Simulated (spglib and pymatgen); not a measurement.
```cif
data_Er8O44Te16
_chemical_formula_sum 'Er8 Te16 O44'
_space_group_name_H-M_alt 'C2/c'
_space_group_IT_number 15
_space_group_name_Hall '-C 2yc'
_cell_length_a 12.29270
_cell_length_b 5.08026
_cell_length_c 16.01144
_cell_angle_alpha 90.000
_cell_angle_beta 105.782
_cell_angle_gamma 90.000
loop_
_atom_site_label
_atom_site_type_symbol
_atom_site_symmetry_multiplicity
_atom_site_Wyckoff_symbol
_atom_site_fract_x
_atom_site_fract_y
_atom_site_fract_z
_atom_site_occupancy
Er1 Er 8 f 0.11900 0.74930 0.03630 1
Te1 Te 8 f 0.37290 0.21820 0.12600 1
Te2 Te 8 f 0.12240 0.28090 0.19840 1
O1 O 8 f 0.14720 0.05760 0.66630 1
O2 O 8 f 0.24670 0.43680 0.12640 1
O3 O 8 f 0.29230 0.04630 0.55280 1
O4 O 8 f 0.43000 0.39320 0.04430 1
O5 O 4 e 0.00000 0.15030 0.25000 1
O6 O 8 f 0.02380 0.42140 0.09490 1
```

Task: Which lines does a powder of this crystal give with neutron radiation (λ = 1.5401 Å)?

Result: Simulated powder pattern, neutron, λ = 1.5401 Å (kinematic, ideal powder, no thermal factors, coherent scattering alone; the 30 strongest lines at most, above 1 %, up to 2θ = 90°):

| 2θ (°) | I/Imax (%) | hkl |
|---|---|---|
| 11.47 | 41 | (002) |
| 27.13 | 100 | (113) |
| 30.16 | 29 | (-3 1 3) |
| 30.92 | 24 | (204) |
| 38.10 | 21 | (-1 1 6) |
| 39.54 | 24 | (023) |
| 39.69 | 18 | (-4 0 6) |
| 40.39 | 36 | (-3 1 6) |
| 40.66 | 29 | (-2 2 3) |
| 40.75 | 68 | (-5 1 2) |
| 40.94 | 37 | (314) |
| 41.95 | 18 | (206) |
| 47.11 | 44 | (420) |
| 49.84 | 44 | (-2 2 6) |
| 49.90 | 28 | (513) |
| 50.02 | 39 | (-6 0 6) |
| 55.06 | 36 | (-1 1 9) |
| 55.38 | 27 | (-7 1 3) |
| 55.95 | 26 | (226) |
| 58.51 | 21 | (133) |
| 60.19 | 43 | (-3 3 3) |
| 60.21 | 29 | (-5 1 9) |
| 61.22 | 25 | (-1 1 10) |
| 67.19 | 18 | (606) |
| 72.69 | 17 | (-6 2 9) |
| 82.47 | 27 | (-4 2 12) |
| 82.58 | 22 | (440)+(-5 3 9) |
| 84.63 | 22 | (-2 4 6) |
| 89.43 | 28 | (339) |
| 89.93 | 25 | (-10 2 6) |

Structure: Materials Project mp-581795, relaxed with DFT. Worked out with spglib and pymatgen to 0.01 Å.
